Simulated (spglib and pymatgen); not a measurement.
The cell below is in an arbitrary setting: basis, origin, orientation and order of atoms are not standard.

```
Rb2CoSe2
1.0
    3.61401    -6.88978    -3.27448
   -7.22802    13.77955     0.00000
    0.00000    13.77955    -6.54897
Co Rb Se
2 4 4
Direct
  0.72557   0.17965   0.97067
  0.72557   0.67965   0.97067
  0.28009   0.12942   0.44341
  0.17105   0.72988   0.49793
  0.86109   0.91992   0.15291
  0.59005   0.93938   0.78843
  0.37923   0.17978   0.89384
  0.76511   0.87272   0.70090
  0.68603   0.98658   0.24044
  0.07191   0.67952   0.04750
```

Question: Find the space group, the conventional cell and the occupied Wyckoff positions.

Answer: Orthorhombic, point group mmm, Pearson symbol oI20; the primitive cell holds 10 atoms. Sites, in one of the equivalent choices of origin:

Space group Ibam (No. 72); a = 7.228 Å, b = 13.780 Å, c = 6.549 Å, α = β = γ = 90.00°

```csv
atom,site,symmetry,x,y,z
Rb,8j,..m,0.3275,0.1452,0.0000
Co,4a,222,0.0000,0.0000,0.2500
Se,8j,..m,0.3267,0.4035,0.0000
```

Structure: Materials Project mp-8769, relaxed with DFT. Analysis: spglib and pymatgen, 0.01 Å.
